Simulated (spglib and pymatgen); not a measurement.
```cif
data_B28Mn4Y12
_chemical_formula_sum 'Y12 Mn4 B28'
_space_group_name_H-M_alt 'Cmcm'
_space_group_IT_number 63
_space_group_name_Hall '-C 2c 2'
_cell_length_a 3.44209
_cell_length_b 15.75208
_cell_length_c 9.32544
_cell_angle_alpha 90.000
_cell_angle_beta 90.000
_cell_angle_gamma 90.000
loop_
_space_group_symop_operation_xyz
  'x, y, z'
  '-x, -y, -z'
  '-x, -y, z+1/2'
  'x, y, -z+1/2'
  'x, -y, -z'
  '-x, y, z'
  '-x, y, -z+1/2'
  'x, -y, z+1/2'
  'x+1/2, y+1/2, z'
  '-x+1/2, -y+1/2, -z'
  '-x+1/2, -y+1/2, z+1/2'
  'x+1/2, y+1/2, -z+1/2'
  'x+1/2, -y+1/2, -z'
  '-x+1/2, y+1/2, z'
  '-x+1/2, y+1/2, -z+1/2'
  'x+1/2, -y+1/2, z+1/2'
loop_
_atom_site_label
_atom_site_type_symbol
_atom_site_symmetry_multiplicity
_atom_site_Wyckoff_symbol
_atom_site_fract_x
_atom_site_fract_y
_atom_site_fract_z
_atom_site_occupancy
Y1 Y 8 f 0.00000 0.10409 0.55972 1
Y2 Y 4 c 0.00000 0.24072 0.25000 1
Mn1 Mn 4 c 0.00000 0.05348 0.25000 1
B1 B 8 f 0.00000 0.72726 0.03267 1
B2 B 8 f 0.00000 0.62985 0.15310 1
B3 B 8 f 0.00000 0.52158 0.09850 1
B4 B 4 c 0.00000 0.45979 0.25000 1
```

Question: Decompose the zone-centre vibrations into irreducible representations and say which are IR or Raman active.

Answer: Point group mmm, 22 atoms in the primitive cell, 66 modes. Γ = 11Ag + 7B1g + 4B2g + 11B3g + 4Au + 11B1u + 11B2u + 7B3u. Acoustic: B1u + B2u + B3u. IR active: 10B1u + 10B2u + 6B3u. Raman active: 11Ag + 7B1g + 4B2g + 11B3g. Silent: 4Au. (Labels as in phonopy's character tables, standard setting.)

Structure: Materials Project mp-1192224, relaxed with DFT. Analysis: spglib and pymatgen, 0.01 Å.
